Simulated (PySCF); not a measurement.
Gas-phase reaction: N2 + C2H4 = CH2NH + HNC

Method: PySCF energies plus ideal-gas RRHO corrections (1 bar). † marks an energy on the PBE0/def2-TZVP geometry and frequencies; other levels use their own. MP2 freezes the core. 6-31G* has spherical d functions here. All species are closed-shell singlets. B3LYP is the form with VWN-RPA correlation. CH2NH: computed as isolated molecules; such fragments, hydroxides, amides, oligomers or adducts are transient or little studied in the gas. MP2 isn't extrapolated to the basis-set limit; its ΔH°(298 K) is 247.9 kJ in def2-SVP and 239.3 kJ in def2-TZVPP. The harmonic model lacks anharmonicity and excited electronic states, which grow with temperature; levels with a mode under 35 cm⁻¹ are left out.

```csv
level,"ΔE electronic, kJ","ΔH°(298 K), kJ","ΔS°(298 K), J/K","ΔG°(2000 K), kJ"
B3LYP/def2-TZVP†,220,218,22,168
HF/6-31G*,242,241,21,191
M06-2X/def2-TZVP†,222,220,22,170
MP2/def2-SVP†,249,248,22,197
MP2/def2-TZVPP†,241,239,22,189
```
ΔH° is lowest at B3LYP/def2-TZVP† and highest at MP2/def2-SVP†. No reference value is set beside these.
